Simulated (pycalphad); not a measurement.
All values are pycalphad results on the COST 507 light-alloy database (1999) (1 atm), not direct measurements. The database dates from 1999; later assessments differ in places, in temperatures and in the compounds included. Phase fractions are per mole of atoms.

Give the equilibrium state of Cr-14.15Zn (at.%) at 1025 K.

bcc, fraction 0.855, with <0.01 Zn at.%; liquid, fraction 0.145, with 97.5 Zn at.%.

Give the equilibrium state of Cr-14.15Zn (at.%) at 550 K.

bcc, fraction 0.848, with <0.01 Zn at.%; CRZN13, fraction 0.152, with 92.9 Zn at.%.

Database names, with the compositions (at.%) that they take in these runs: CRZN13: Zn 93 Cr 7.
